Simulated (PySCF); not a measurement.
Ligand exchange on a metal centre used in film growth or etching (Ti Br-H). All species are isolated molecules in the gas phase.

The LUMO from two functionals at the same geometries (TPSS-D3(BJ)/def2-SVP), both in PySCF: PBE-D3(BJ)/def2-TZVP and TPSSh-D3(BJ)/def2-TZVP. 

| species | TPSSh-D3(BJ)/def2-TZVP (eV) |
|---|---|
| 0 of 4 Br replaced by H ([Ti(Br)4]) | -4.25 |
| 1 of 4 Br replaced by H ([Ti(Br)3(H)]) | -4.07 |
| 3 of 4 Br replaced by H ([Ti(Br)(H)3]) | -3.75 |
| 4 of 4 Br replaced by H ([Ti(H)4]) | -3.59 |

Question: What does PBE-D3(BJ)/def2-TZVP give for each?

Answer: 
- 0 of 4 Br replaced by H ([Ti(Br)4]): -4.53
- 1 of 4 Br replaced by H ([Ti(Br)3(H)]): -4.47
- 3 of 4 Br replaced by H ([Ti(Br)(H)3]): -4.35
- 4 of 4 Br replaced by H ([Ti(H)4]): -4.31
Over these rows, drawn at random from the members with no instability flagged (it was tested for open shells, ions and some series alone), PBE minus TPSSh-D3(BJ): mean -0.50 eV, from -0.72 eV to -0.28 eV.
